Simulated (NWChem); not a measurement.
```csv
,SMILES,formula,geometry optimised at
A,C([Si@H]([SiH3])F)#C,C2H5FSi2,PBE0/def2-SVP
B,C(#C)C(F)(C#C)F,C5H2F2,PBE0/def2-SVP
C,[F][Mg][SH],MgHSF,B3LYP/6-31G* (spherical d)
D,N[SiH](N)O[SiH3],Si2N2H8O,B3LYP/6-31G* (spherical d)
```

Rank by dipole moment, lowest first, as NWChem gives it at MPW1K/6-31G*. Flexible species stand in one conformer each, which need not be the lowest.

C (0.86 D), D (1.35 D), A (1.86 D), B (2.46 D)
